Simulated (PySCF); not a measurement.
CH2ClFOSi, SMILES O=C[Si@H](F)Cl. Coordinates come from a PBE-D3(BJ)/def2-SVP optimisation. The structure was generated by enumeration; whether it is a known compound was not checked. One conformer was computed; it need not be the lowest.

Give the equilibrium geometry at PBE-D3(BJ)/def2-SVP (PySCF confirms it by a frequency run) as Cartesian coordinates in Å. (An estimate is asked for; the answer gives what the named calculation found.)

This is not unique; one that fits is 
```xyz
7

O      2.4743    -0.6794    -0.0304
C      1.5628    -0.0549    -0.5412
Si    -0.2689    -0.4792    -0.0948
F     -1.1722    -0.5268    -1.4565
Cl    -0.9555     1.0699     1.0916
H      1.7660     0.8085    -1.2531
H     -0.3798    -1.7830     0.6224
```
Charge 0, spin multiplicity 1.
